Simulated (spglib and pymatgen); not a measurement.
**DyAl₇Au₃: one structure**

Space group R-3c, hexagonal axes (No. 167); a = b = 8.0420 Å, c = 20.9306 Å, α = β = 90.00°, γ = 120.00°

```tsv
atom	site	symmetry	x	y	z
Dy	6b	-3.	0.0000	0.0000	0.0000
Al	36f	1	0.1951	0.2051	0.1370
Al	6a	32	0.0000	0.0000	0.2500
Au	18e	.2	0.3245	0.3245	0.2500
```

Q: List the spots of the zero-order Laue zone for the beam along [1 -1 0].

A: one of each Friedel pair, out to 0.57 1/Å (kinematic intensities, thin crystal, no double diffraction; above 0.5 % of the strongest):

```json
[
 {"hkl": "110", "g (1/Å)": "0.249", "d (Å)": "4.021", "I (%)": "0.7"},
 {"hkl": "006", "g (1/Å)": "0.287", "d (Å)": "3.488", "I (%)": "31"},
 {"hkl": "113", "g (1/Å)": "0.287", "d (Å)": "3.484", "I (%)": "69"},
 {"hkl": "1 1 -3", "g (1/Å)": "0.287", "d (Å)": "3.484", "I (%)": "69"},
 {"hkl": "116", "g (1/Å)": "0.380", "d (Å)": "2.635", "I (%)": "53"},
 {"hkl": "1 1 -6", "g (1/Å)": "0.380", "d (Å)": "2.635", "I (%)": "53"},
 {"hkl": "119", "g (1/Å)": "0.497", "d (Å)": "2.013", "I (%)": "100"},
 {"hkl": "1 1 -9", "g (1/Å)": "0.497", "d (Å)": "2.013", "I (%)": "100"},
 {"hkl": "220", "g (1/Å)": "0.497", "d (Å)": "2.011", "I (%)": "9.3"},
 {"hkl": "223", "g (1/Å)": "0.518", "d (Å)": "1.932", "I (%)": "86"},
 {"hkl": "2 2 -3", "g (1/Å)": "0.518", "d (Å)": "1.932", "I (%)": "86"},
 {"hkl": "0 0 12", "g (1/Å)": "0.573", "d (Å)": "1.744", "I (%)": "72"},
 {"hkl": "226", "g (1/Å)": "0.574", "d (Å)": "1.742", "I (%)": "24"},
 {"hkl": "2 2 -6", "g (1/Å)": "0.574", "d (Å)": "1.742", "I (%)": "24"}
]
```

Coordinates from mp-16623 of the Materials Project (computed, not measured). (spglib and pymatgen; tolerance 0.01 Å.)
